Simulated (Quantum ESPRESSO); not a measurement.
A self-consistent single point of the (110) slab of Li (cut from a parent of space group no. 229; 3 atoms in the cell) with Quantum ESPRESSO.

Level of theory: PBEsol, GBRV 1.5 ultrasoft (PBESOL) pseudopotentials (plane waves; Quantum ESPRESSO 7.5).

```
CELL_PARAMETERS angstrom
      1.75023     2.47521     0.00000
     -1.75023     2.47521     0.00000
      0.00000     0.00000    18.95041
ATOMIC_POSITIONS crystal
  Li 0.00000 0.00000 0.36939
  Li 0.50000 0.50000 0.50000
  Li 0.00000 0.00000 0.63062
```

Reference input (self-consistent single point, DFT, PBEsol, plane waves, GBRV 1.5 ultrasoft (PBESOL) pseudopotentials): ecutwfc = 40 Ry; ecutrho = 200 Ry; occupations = smearing; smearing = gauss; degauss = 0.0073499 Ry; mixing_mode = local-TF; potentials = {Li: li_pbesol_v1.4.uspp.F.UPF}; K_POINTS = automatic 8 8 1 0 0 0; conv_thr = 1e-09 Ry; mixing_beta = 0.4. This run's input differs from it in these lines:

```diff
@@ -33,3 +33,3 @@
 K_POINTS automatic
-8 8 1  0 0 0
+22 22 1  0 0 0
```

The program printed (abridged):

```
     Self-consistent Calculation

     iteration #  1     ecut=    40.00 Ry     beta= 0.40

     negative rho (up, down):  3.223E-07 0.000E+00

     total energy              =     -43.24918395 Ry
     estimated scf accuracy    <       0.52903274 Ry

     iteration #  2     ecut=    40.00 Ry     beta= 0.40

     total energy              =     -43.04511414 Ry
     estimated scf accuracy    <       0.29020185 Ry

     iteration #  3     ecut=    40.00 Ry     beta= 0.40

     total energy              =     -43.06162305 Ry
     estimated scf accuracy    <       0.01126810 Ry

   [... 7 blocks of this kind left out ...]

     iteration # 11     ecut=    40.00 Ry     beta= 0.40

     negative rho (up, down):  5.924E-07 0.000E+00

     total energy              =     -43.06893680 Ry
     estimated scf accuracy    <          1.1E-09 Ry

     iteration # 12     ecut=    40.00 Ry     beta= 0.40

     negative rho (up, down):  5.506E-07 0.000E+00
     End of self-consistent calculation

     Number of k-points >= 100: set verbosity='high' to print the bands.

     the Fermi energy is    -1.5657 ev

!    total energy              =     -43.06893680 Ry
     estimated scf accuracy    <          5.3E-10 Ry
     smearing contrib. (-TS)   =      -0.00053024 Ry
     internal energy E=F+TS    =     -43.06840656 Ry

     convergence has been achieved in  12 iterations

     Forces acting on atoms (cartesian axes, Ry/au):

     atom    1 type  1   force =     0.00000000    0.00000000    0.00414439
     atom    2 type  1   force =     0.00000000    0.00000000    0.00000000
     atom    3 type  1   force =     0.00000000    0.00000000   -0.00414439

     Total force =     0.005861     Total SCF correction =     0.000011

          total   stress  (Ry/bohr**3)                   (kbar)     P=       -3.09
  -0.00002681   0.00000000   0.00000000           -3.94        0.00        0.00
  -0.00000000  -0.00000153   0.00000000           -0.00       -0.22        0.00
   0.00000000   0.00000000  -0.00003470            0.00        0.00       -5.10

   JOB DONE.
```

The run converged in 12 iterations. Against the reference run the free energy goes down by 2.6 meV/atom and the largest force goes from 0.119 to 0.107 eV/Å.

The starting cell has typed, rounded lattice constants, without a prior relaxation at this level. The slab is cut from that crystal, and its faces are unrelaxed. Its lattice was rescaled by up to half a per cent.

Cost on one core of a shared machine: roughly 2 min.
